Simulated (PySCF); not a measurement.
Gas-phase reaction: 2 C₄H₆ (butadiene) → C₄H₈ (isobutene) + 2 C₂H₂ (acetylene)

Method: PySCF energies plus ideal-gas RRHO corrections (1 bar). Table values come from the NASA 1993 polynomials. † marks an energy on the PBE0/def2-TZVP geometry and frequencies; other levels use their own. CCSD(T) freezes the core. 6-31G* has spherical d functions here. All species are closed-shell singlets. B3LYP is the form with VWN-RPA correlation. CCSD(T) isn't extrapolated to the basis-set limit.

```csv
level,"ΔH°(298 K), kJ"
table,219.3
B3LYP/def2-TZVP†,234.6
BLYP/def2-TZVP†,?
CCSD(T)/def2-SVP†,231.2
HF/6-31G*,?
PBE/def2-SVP,?
PBE/def2-TZVP†,255.4
```

Task: Complete the blanks.

Result: 
- BLYP/def2-TZVP†, ΔH°(298 K), kJ: 226.8
- HF/6-31G*, ΔH°(298 K), kJ: 229.1
- PBE/def2-SVP, ΔH°(298 K), kJ: 278.9
